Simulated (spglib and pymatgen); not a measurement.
Here is the system:

```cif
data_I6O18Tl2
_chemical_formula_sum 'Tl2 I6 O18'
_space_group_name_H-M_alt 'P 1'
_space_group_IT_number 1
_cell_length_a 7.45598
_cell_length_b 7.45598
_cell_length_c 7.45598
_cell_angle_alpha 82.900
_cell_angle_beta 82.900
_cell_angle_gamma 82.900
loop_
_space_group_symop_operation_xyz
  'x, y, z'
loop_
_atom_site_label
_atom_site_type_symbol
_atom_site_fract_x
_atom_site_fract_y
_atom_site_fract_z
_atom_site_occupancy
Tl1 Tl 0.82274 0.82274 0.82274 1
Tl2 Tl 0.17726 0.17726 0.17726 1
I1 I 0.87308 0.28651 0.58515 1
I2 I 0.12692 0.71349 0.41485 1
I3 I 0.58515 0.87308 0.28651 1
I4 I 0.41485 0.12692 0.71349 1
I5 I 0.28651 0.58515 0.87308 1
I6 I 0.71349 0.41485 0.12692 1
O1 O 0.73985 0.21653 0.42338 1
O2 O 0.26015 0.78347 0.57662 1
O3 O 0.42338 0.73985 0.21653 1
O4 O 0.57662 0.26015 0.78347 1
O5 O 0.21653 0.42338 0.73985 1
O6 O 0.78347 0.57662 0.26015 1
O7 O 0.08334 0.31319 0.43249 1
O8 O 0.91666 0.68681 0.56751 1
O9 O 0.43249 0.08334 0.31319 1
O10 O 0.56751 0.91666 0.68681 1
O11 O 0.31319 0.43249 0.08334 1
O12 O 0.68681 0.56751 0.91666 1
O13 O 0.95654 0.06894 0.70039 1
O14 O 0.04346 0.93106 0.29961 1
O15 O 0.70039 0.95654 0.06894 1
O16 O 0.29961 0.04346 0.93106 1
O17 O 0.06894 0.70039 0.95654 1
O18 O 0.93106 0.29961 0.04346 1
```

Determine the space group and list the independent atoms.

Trigonal, point group -3, Pearson symbol hR26; the primitive cell holds 26 atoms. Sites, in one of the equivalent choices of origin:

Space group R-3, hexagonal axes (No. 148); a = 9.871 Å, b = 9.871 Å, c = 14.422 Å, α = 90.00°, β = 90.00°, γ = 120.00°

```json
[
 {"atom": "Tl", "site": "6c", "symmetry": "3.", "x": "0.0000", "y": "0.0000", "z": "0.1773"},
 {"atom": "I", "site": "18f", "symmetry": "1", "x": "0.0383", "y": "0.3752", "z": "0.2482"},
 {"atom": "O", "site": "18f", "symmetry": "1", "x": "0.0899", "y": "0.3867", "z": "0.1266"},
 {"atom": "O", "site": "18f", "symmetry": "1", "x": "0.0368", "y": "0.1930", "z": "0.2763"},
 {"atom": "O", "site": "18f", "symmetry": "1", "x": "0.2082", "y": "0.1603", "z": "0.0914"}
]
```

Coordinates from mp-972032 of the Materials Project (computed, not measured). (spglib and pymatgen; tolerance 0.01 Å.)
